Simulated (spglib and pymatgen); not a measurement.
Space group R-3m, hexagonal axes (No. 166); a = 3.588 Å, b = 3.588 Å, c = 42.965 Å, α = 90.00°, β = 90.00°, γ = 120.00°

```tsv
atom	site	symmetry	x	y	z
Bi	3a	-3m	0.0000	0.0000	0.0000
Pb	6c	3m	0.0000	0.0000	0.3997
Pb	6c	3m	0.0000	0.0000	0.1999
```

In the conventional cell, repeated periodically, the Pb atom at (0.0000, 0.0000, 0.1999) of the first cell is replaced by Sc; no atom relaxes.

Problem. Give the symmetry of the changed crystal and its independent sites.

Solution. Trigonal, point group 3m (order 6, from 12), Pearson symbol hP15. (No energy is implied.) Sites in one of the equivalent settings:

Space group P3m1 (No. 156); a = b = 3.5883 Å, c = 42.9646 Å, α = β = 90.00°, γ = 120.00°

```csv
atom,site,symmetry,x,y,z
Bi,1a,3m.,0.0000,0.0000,0.0000
Pb,1c,3m.,0.6667,0.3333,0.7330
Pb,1c,3m.,0.6667,0.3333,0.9336
Pb,1a,3m.,0.0000,0.0000,0.8001
Pb,1b,3m.,0.3333,0.6667,0.8666
Bi,1c,3m.,0.6667,0.3333,0.3333
Pb,1b,3m.,0.3333,0.6667,0.0664
Pb,1b,3m.,0.3333,0.6667,0.2670
Pb,1c,3m.,0.6667,0.3333,0.1334
Sc,1a,3m.,0.0000,0.0000,0.1999
Bi,1b,3m.,0.3333,0.6667,0.6667
Pb,1a,3m.,0.0000,0.0000,0.3997
Pb,1a,3m.,0.0000,0.0000,0.6003
Pb,1b,3m.,0.3333,0.6667,0.4668
Pb,1c,3m.,0.6667,0.3333,0.5332
```

Structure: Materials Project mp-1227459, relaxed with DFT. By spglib and pymatgen, symprec 0.01 Å.
